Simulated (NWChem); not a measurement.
Isomers of C2H4BNO2, each optimised at PBE0/def2-SVP with NWChem, gas phase unless a solvent is named. Flexible species stand in one conformer each, which need not be the lowest.  Relative energies count from the lowest isomer at each level and are electronic, without zero-point energy, on those geometries.

A: OB(C)N=C=O
B: OB1COC=N1
C: NB1OC=CO1

| quantity | A | B | C |
|---|---|---|---|
| relative energy, PBE0/def2-SVP (kcal/mol) | 0.0 | 30.5 | 0.9 |
| relative energy, LDA (Slater exchange, VWN5)/def2-TZVP (kcal/mol) | … | 31.3 | 0.0 |
| dipole (D), PBE0/def2-SVP | … | 3.31 | 0.65 |

### Question
Some entries are withheld; supply them.

### Answer

- relative energy, LDA (Slater exchange, VWN5)/def2-TZVP (kcal/mol), A: 6.0
- dipole (D), PBE0/def2-SVP, A: 3.61
